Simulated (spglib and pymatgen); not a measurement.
Simulated powder pattern, Cu Kα, λ = 1.54184 Å (kinematic, ideal powder, no thermal factors, no anomalous dispersion; the 14 strongest lines at most, above 1 %, up to 2θ = 90°):

```
2θ (°)  I/Imax (%)
------  ----------
25.12          100
35.82           79
44.26           29
51.56           14
58.19           38
64.38           28
75.92          8.7
81.45           18
86.90           13
```

### Question
To which candidate does the pattern belong?
A. BaSi2, P4₃32 (No. 212), a = b = c = 6.7602 Å, α = β = γ = 90.00°
B. BaTe, Fm-3m (No. 225), a = b = c = 7.0898 Å, α = β = γ = 90.00°
C. MgTe, P6₃mc (No. 186), a = b = 4.5902 Å, c = 7.4378 Å, α = β = 90.00°, γ = 120.00°
D. BaTe2, I4/mcm (No. 140), a = b = 7.2657 Å, c = 9.0832 Å, α = β = γ = 90.00°

### Answer
B, BaTe, Fm-3m (No. 225), a = b = c = 7.0898 Å, α = β = γ = 90.00°

Other candidates: BaSi2, DFT-relaxed, Materials Project mp-7275; MgTe, DFT-relaxed, Materials Project mp-1039; BaTe2, DFT-relaxed, Materials Project mp-2150.

The structure is the DFT-relaxed one (GGA, GGA+U or r2SCAN) of Materials Project entry mp-1000. Worked out with spglib and pymatgen to 0.01 Å.
